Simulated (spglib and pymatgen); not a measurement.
Simulated powder pattern, Co Kα, λ = 1.79026 Å (kinematic, ideal powder, no thermal factors, no anomalous dispersion; the 14 strongest lines at most, above 1 %, up to 2θ = 90°):

```
2θ (°)  I/Imax (%)
------  ----------
12.51           13
21.76          9.1
31.60           16
33.51           11
38.16           11
44.35           16
44.82          100
46.27          9.1
55.47           14
59.87           14
59.91           20
64.89          9.1
77.84          9.5
89.81           14
```

Pick the candidate that matches the pattern.
A. Lu(PO3)3, Cc (No. 9), a = 13.9342 Å, b = 6.6693 Å, c = 9.8937 Å, α = γ = 90.00°, β = 127.25°
B. Lu3(P3Pd10)2, Fm-3m (No. 225), a = b = c = 12.1350 Å, α = β = γ = 90.00°
C. Ho2Mn12P7, P-6 (No. 174), a = b = 9.2930 Å, c = 3.5910 Å, α = β = 90.00°, γ = 120.00°
D. Lu2Mn12P7, P-6 (No. 174), a = b = 9.4858 Å, c = 3.5878 Å, α = β = 90.00°, γ = 120.00°

D, Lu2Mn12P7, P-6 (No. 174), a = b = 9.4858 Å, c = 3.5878 Å, α = β = 90.00°, γ = 120.00°

Other candidates: Lu(PO3)3, DFT-relaxed, Materials Project mp-557100; Ho2Mn12P7, DFT-relaxed, Materials Project mp-1192228; Lu3(P3Pd10)2, DFT-relaxed, Materials Project mp-1210990.

Structure: Materials Project mp-865350, relaxed with DFT. (spglib and pymatgen; tolerance 0.01 Å.)
